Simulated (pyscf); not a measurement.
Single points on ωB97X-D3(BJ)/def2-SVP structures (PySCF, gas phase).

Question: `[SiH3][Si]([SiH3])([Cl])[GeH3]` + `[Cl][BH][Cl]` -> `[SiH3][SiH]([SiH3])[GeH3]` + `[Cl][B]([Cl])[Cl]`
Surface: singlet. Broken: Cl–Si, B–H. Formed: H–Si, B–Cl. Give ΔE‡ and ΔE from ωB97M-D3(BJ)/def2-TZVP, relative to the separated reactants.

Answer: ΔE‡ = 1.03 eV, ΔE = +0.12 eV. Zero-point energy shifts the barrier by +0.05 eV. It is a four-centre exchange, with an imaginary mode of 207i cm⁻¹. On the reactant side the descent ends in a complex, 0.17 eV under the separated species and 1.11 eV under the saddle at ωB97X-D3(BJ)/def2-TZVP. On the product side the descent ends in a complex, 0.18 eV under the separated species and 0.93 eV under the saddle at ωB97X-D3(BJ)/def2-TZVP. At ωB97X-D3(BJ)/def2-TZVP the barrier from the zero used here is 0.93 eV. This is the saddle that the search found; another between the same sides may lie lower. Elements up to Kr have no core potential and no relativistic terms here.
